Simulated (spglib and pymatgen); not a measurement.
## Eu(FeP₃)₄: a form to analyse

```
CELL_PARAMETERS angstrom
     -3.89193     3.89193     3.89193
      3.89193    -3.89193     3.89193
      3.89193     3.89193    -3.89193
ATOMIC_POSITIONS crystal
  Eu 0.00000 0.00000 0.00000
  Fe 0.50000 0.00000 0.00000
  Fe 0.00000 0.50000 0.00000
  Fe 0.50000 0.50000 0.50000
  Fe 0.00000 0.00000 0.50000
  P  0.14946 0.79641 0.64695
  P  0.85054 0.20359 0.35305
  P  0.14946 0.50251 0.35305
  P  0.85054 0.49749 0.64695
  P  0.64695 0.14946 0.79641
  P  0.35305 0.85054 0.20359
  P  0.35305 0.14946 0.50251
  P  0.64695 0.85054 0.49749
  P  0.79641 0.64695 0.14946
  P  0.20359 0.35305 0.85054
  P  0.50251 0.35305 0.14946
  P  0.49749 0.64695 0.85054
```

**Question.** Give the reciprocal lattice vectors (with 2π) and the volume of the Brillouin zone.

**Answer.** rows in 1/Å:
```
0.0000  0.8072  0.8072
0.8072  0.0000  0.8072
0.8072  0.8072  0.0000
```

Zone volume 1.052 Å⁻³.

**Question.** How many irreducible k-points remain of a Γ-centred 8×8×8 mesh, with time reversal?

**Answer.** 35 of 512.

**Question.** Which high-symmetry points and path would a band plot use?

**Answer.** This is not unique; one that fits is the path of Hinuma et al. (seekpath, lattice type cI1): Γ–H, H–N, N–Γ, Γ–P, P–H, P–N.

| point | k1 | k2 | k3 |
|---|---|---|---|
| Γ | 0.0000 | 0.0000 | 0.0000 |
| H | 0.5000 | -0.5000 | 0.5000 |
| N | 0.0000 | 0.0000 | 0.5000 |
| P | 0.2500 | 0.2500 | 0.2500 |

Coordinates from mp-20856 of the Materials Project (computed, not measured). By spglib and pymatgen, symprec 0.01 Å.
